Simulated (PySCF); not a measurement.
Gas-phase reaction: 2 TaCl₅ + O₂ → 2 TaOCl₃ + 4 Cl

Energies from PySCF (xtb for GFN2), thermal terms from the rigid-rotor harmonic-oscillator model, ideal gas at 1 bar. † marks an energy on the PBE0/def2-TZVP geometry and frequencies; other levels use their own. Open shells (unrestricted): O₂ (multiplicity 3), Cl (multiplicity 2); the rest are closed-shell singlets. GFN2 has no spin-polarisation term. Spin-orbit splitting is ignored; it lowers the true energy and changes the entropy of Cl. Ta: scalar-relativistic def2 core potential, no spin-orbit coupling.

GFN2-xTB gives ΔH°(298 K) = 665 kJ.

Q: What do LDA/def2-TZVP†, ωB97X-V/def2-TZVP†, PBE0/def2-QZVP† give?

A: LDA/def2-TZVP†: 746 kJ; ωB97X-V/def2-TZVP†: 507 kJ; PBE0/def2-QZVP†: 523 kJ. For scale, ΔH°(298 K) is 665 kJ at this level, 518 kJ at ωB97M-V/def2-TZVP†, and runs from 234 to 746 kJ over the 17 levels computed († marks an energy on the PBE0/def2-TZVP geometry).
